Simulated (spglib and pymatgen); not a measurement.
Simulated powder pattern, Cu Kα1, λ = 1.54056 Å (kinematic, ideal powder, no thermal factors, no anomalous dispersion; the 14 strongest lines at most, above 1 %, up to 2θ = 90°):

| 2θ (°) | I/Imax (%) |
|---|---|
| 22.77 | 11 |
| 25.74 | 11 |
| 33.21 | 100 |
| 39.98 | 61 |
| 43.12 | 12 |
| 48.82 | 6.4 |
| 52.92 | 27 |
| 54.52 | 6.3 |
| 64.87 | 16 |
| 67.15 | 4.9 |
| 68.33 | 25 |
| 72.61 | 10 |
| 81.17 | 4.5 |
| 86.26 | 6.6 |

Question: Pick the candidate that matches the pattern.
A. YbCuSb2, P4/nmm, origin choice 1 (No. 129), a = b = 4.3968 Å, c = 9.6937 Å, α = β = γ = 90.00°
B. YbCuSb, P6₃/mmc (No. 194), a = b = 4.4541 Å, c = 7.9840 Å, α = β = 90.00°, γ = 120.00°
C. Yb(MnSb)2, P-3m1 (No. 164), a = b = 4.4523 Å, c = 7.5897 Å, α = β = 90.00°, γ = 120.00°
D. YbCuSb, P6₃mc (No. 186), a = b = 4.5066 Å, c = 7.4550 Å, α = β = 90.00°, γ = 120.00°

Answer: D, YbCuSb, P6₃mc (No. 186), a = b = 4.5066 Å, c = 7.4550 Å, α = β = 90.00°, γ = 120.00°

Other candidates: YbCuSb2, DFT-relaxed, Materials Project mp-1078982; Yb(MnSb)2, DFT-relaxed, Materials Project mp-4836; YbCuSb, DFT-relaxed, Materials Project mp-9439.

Structure: Materials Project mp-11701, relaxed with DFT. Worked out with spglib and pymatgen to 0.01 Å.
